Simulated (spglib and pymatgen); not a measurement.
**SrLiCrF6: one structure**

```
CELL_PARAMETERS angstrom
      5.28723     0.00000     0.00000
     -2.64361     4.57888     0.00000
      0.00000     0.00000    10.51522
ATOMIC_POSITIONS crystal
  Li 0.33333 0.66667 0.75000
  Li 0.66667 0.33333 0.25000
  Sr 0.00000 0.00000 0.50000
  Sr 0.00000 0.00000 0.00000
  Cr 0.66667 0.33333 0.75000
  Cr 0.33333 0.66667 0.25000
  F  0.64432 0.01806 0.64537
  F  0.35568 0.98194 0.35463
  F  0.98194 0.62626 0.64537
  F  0.01806 0.37374 0.35463
  F  0.37374 0.35568 0.64537
  F  0.62626 0.64432 0.35463
  F  0.98194 0.35568 0.85463
  F  0.01806 0.64432 0.14537
  F  0.37374 0.01806 0.85463
  F  0.62626 0.98194 0.14537
  F  0.64432 0.62626 0.85463
  F  0.35568 0.37374 0.14537
```

**Question.** Give the reciprocal lattice vectors (with 2π) and the volume of the Brillouin zone.

**Answer.** rows in 1/Å:
```
1.1884  0.6861  0.0000
0.0000  1.3722  0.0000
0.0000  0.0000  0.5975
```

Zone volume 0.9744 Å⁻³.

**Question.** How many irreducible k-points remain of a Γ-centred 5×5×2 mesh, with time reversal?

**Answer.** 10 of 50.

**Question.** Give a standard band path and its points in this reciprocal basis.

**Answer.** Several could match; the one computed here: the path of Hinuma et al. (seekpath, lattice type hP1): Γ–M, M–K, K–Γ, Γ–A, A–L, L–H, H–A, L–M, H–K, K–H_2.

```
point      k1      k2       k3
-----  ------  ------  -------
Γ      0.0000  0.0000   0.0000
M      0.5000  0.0000   0.0000
K      0.3333  0.3333   0.0000
A      0.0000  0.0000   0.5000
L      0.5000  0.0000   0.5000
H      0.3333  0.3333   0.5000
H_2    0.3333  0.3333  -0.5000
```

Coordinates from mp-1208634 of the Materials Project (computed, not measured). (spglib and pymatgen; tolerance 0.01 Å.)
